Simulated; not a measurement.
An input for the program (WS2 (Tungstenite)):

```yaml
crystal:
  lattice:
    - [3.1532, 0.0, 0.0]
    - [-1.5766, 2.7307513032, 0.0]
    - [0.0, 0.0, 12.323]
  atoms:
    - { symbol: W, position: [0.3333333333, 0.6666666667, 0.25] }
    - { symbol: W, position: [0.6666666667, 0.3333333333, 0.75] }
    - { symbol: S, position: [0.3333333333, 0.6666666667, 0.6225] }
    - { symbol: S, position: [0.6666666667, 0.3333333333, 0.1225] }
    - { symbol: S, position: [0.3333333333, 0.6666666667, 0.8775] }
    - { symbol: S, position: [0.6666666667, 0.3333333333, 0.3775] }
kpoints:
  mp_grid: { grid: [6, 6, 2] }
hamiltonian:
  xc: pbe
scf:
  occupations: { method: fixed }
gw:
  n_empty_bands: 172
  ecut_chi: 150
  qp_bands: [v1, c1]
  qp_kpoints: []
  bse:
    transition_bands: [v12, c6]
    qp_source: scissors
    spin: both
    broadening: 0.15
    e_max: 8
    de: 0.05
    n_excitons: 12
    scissors: 0.479
```

```sh
dft run input.yaml --threads 3 --pin off --max-ram 92160MiB --backend cuda --events-out ev --progress --plain --runs-dir out --devices 1 --max-vram 13GiB  # rebuilt from the run's record
```

**Question.** How long will it take on 1 × NVIDIA H100 80GB HBM3 (shared by 6 runs) with 3 threads of AMD EPYC 7R13 (Zen 3), shared host, and how much memory?

It took 23 s; on shared hardware allow 12 s to 46 s. Peak host memory was 1.7 GiB. The sizes that set the cost: 2057 plane waves a state, 14 irreducible k points, 198 bands summed, 439 plane waves in the screening, 5208 rows in the electron-hole matrix and 6 SCF cycles.

The kernel grows as the square of the matrix size, and full diagonalisation as its cube.

[Paths, hosts, dates, memory and timing lines, banners, echoed tables and standing remarks are left out of the program output.]

[Logs are printed without paths, hosts, clocks, repeated set-up lines and the standing remarks that a program may print on its own settings, such as how far it seeks lower states.]

[Runs of the session that timed out or met a known fault of the program may be left out.]

[Cells called generated may have been cut or substituted from an entry of the Crystallography Open Database or the Materials Project.]

[Hosts, paths, dates, database ids (printed as entryN), source tags and the programs' standing remarks are cut or masked in the printed files.]
